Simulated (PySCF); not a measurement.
Gas-phase reaction: 3 SnH₂ + 4 H + 2 CF₄ → 3 SnH₂F₂ + CH₃CHF₂

Method: PySCF energies plus ideal-gas RRHO corrections (1 bar). † marks an energy on the PBE0/def2-TZVP geometry and frequencies; other levels use their own. MP2 freezes the core. Open shells (unrestricted): H (multiplicity 2); the rest are closed-shell singlets. Sn: scalar-relativistic def2 core potential, no spin-orbit coupling. SnH₂, SnH₂F₂: computed as isolated molecules; such fragments, hydroxides, amides, oligomers or adducts are transient or little studied in the gas. MP2 isn't extrapolated to the basis-set limit.

```csv
level,"ΔH°(298 K), kJ"
BLYP/def2-TZVP†,[?]
MP2/def2-TZVPP†,-1616
PBE/def2-SVP,-1375
PBE/def2-TZVP†,[?]
PBE0/def2-QZVP†,-1594
```

Task: Complete the blanks.

Result: 
- BLYP/def2-TZVP†, ΔH°(298 K), kJ: -1583
- PBE/def2-TZVP†, ΔH°(298 K), kJ: -1559
